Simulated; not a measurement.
Input and output of a self-consistent single point for NaLaS2 (P1, 4 atoms in the cell) (unnamed code).

Method: PBEsol, default PAW files made with PBE (plane waves; the unnamed code).

```yaml
crystal:
  lattice:
    - [4.20197, 0.00000, 0.00000]
    - [0.00000, 4.20197, 0.00000]
    - [0.00000, 0.00000, 5.65561]
  atoms:
    - { symbol: Na, position: [0.00108, 0.00330, 0.99888] }
    - { symbol: La, position: [0.49891, 0.49567, 0.50157] }
    - { symbol: S, position: [0.99850, 0.99796, 0.49917] }
    - { symbol: S, position: [0.50150, 0.50308, 0.00037] }
```

Reference input (self-consistent single point, DFT, HSE06, plane waves, default PAW files made with PBE): basis.ecutwfc = 420 eV; kpoints.mp_grid.grid = 4 4 3; hamiltonian.xc = hse06; hamiltonian.pseudopotentials = {kind: paw} (the program's default PAW files); scf.occupations.method = fixed. This run's input differs from it in these lines:

Input for the unnamed code:
```diff
@@ -15,3 +15,3 @@
 hamiltonian:
-  xc: hse06
+  xc: pbesol
   pseudopotentials: { kind: paw }
```

The program printed (abridged):

```
SCF iter   1: F=—  HF=-9414.042047 eV  |F-HF|=—  |Δ(HF+E_count)|=         —  Δρ=3.54e-3  dr2=1.71e-2  ethr=1.77e-3  ⟨swp⟩=4.0  Hψ=1925  notcnv=0  defer=12
all-band conjugate gradients solve this SCF's bands
preconditioner: auto → Resta (q_TF=auto, 2.257 Å⁻¹)
SCF iter   2: F=—  HF=-9414.035803 eV  |F-HF|=—  |Δ(HF+E_count)|=   6.24e-3  Δρ=1.33e-3  dr2=2.09e-3  ethr=5.35e-5  ⟨swp⟩=3.2  Hψ=1099  notcnv=0  defer=52
   [... lines left out ...]
SCF iter   4: F=—  HF=-9414.035509 eV  |F-HF|=—  |Δ(HF+E_count)|=   1.05e-5  Δρ=1.16e-4  dr2=1.99e-5  ethr=1.11e-6  ⟨swp⟩=2.1  Hψ=804  notcnv=0  defer=52
SCF iter   5: F=—  HF=-9414.035585 eV  |F-HF|=—  |Δ(HF+E_count)|=   7.59e-5  Δρ=4.10e-5  dr2=1.90e-6  ethr=6.22e-8  ⟨swp⟩=2.0  Hψ=936  notcnv=0  defer=7
SCF iter   6: F=—  HF=-9414.035586 eV  |F-HF|=—  |Δ(HF+E_count)|=   4.72e-7  Δρ=1.21e-5  dr2=1.28e-7  ethr=5.93e-9  ⟨swp⟩=2.0  Hψ=933  notcnv=0  defer=7
SCF iter   7: F=-9414.035586 eV  HF=-9414.035586 eV  |F-HF|=2.11e-9  |Δ(HF+E_count)|=   3.28e-8  Δρ=2.15e-6  dr2=5.25e-9  ethr=3.13e-10  ⟨swp⟩=7.5  Hψ=2527  notcnv=0
SCF 1 converged in 7 iterations: F = -9414.035586 eV  dr2 = 5.25e-9
Free energy (F): -9414.035586 eV
Internal energy: -9414.035586 eV  (E = F + TS)
E sigma→0 (E₀):  -9414.035586 eV
Fermi energy:    5.813992 eV
--- Forces (eV/Å), atoms counted from 1 ---
  atom   1  Na    -0.00349601    -0.01470866     0.01835901
  atom   2  La    -0.00235856     0.02089705    -0.03026678
  atom   3  S      0.01206202    -0.00095196     0.01265713
  atom   4  S     -0.00620707    -0.00523577    -0.00075170
--- Stress (GPa, compression-positive) ---
       -1.874994       0.000397      -0.000368
        0.000397      -1.880238      -0.000640
       -0.000368      -0.000640      -1.943922
  P = ⅓ Tr σ = -1.8997 GPa (-18.997 kbar)
  The stress holds the Pulay correction. Without it, at fixed plane waves, as pw.x and ABINIT print it: P = -1.9022 GPa
```

The run converged in 7 iterations. Against the reference run the pressure goes from -0.46 to -1.90 GPa, the largest force moves little (0.039 to 0.037 eV/Å) and the gap on the mesh goes from 1.547 to 0.744 eV.

The starting cell comes from a database of computed structures (which also holds hypothetical and non-ambient phases and stackings), without a prior relaxation at this level. Its atoms were displaced at random from the sites of space group no. 123. The unnamed code's pressure includes its estimate of the finite-basis (Pulay) stress.
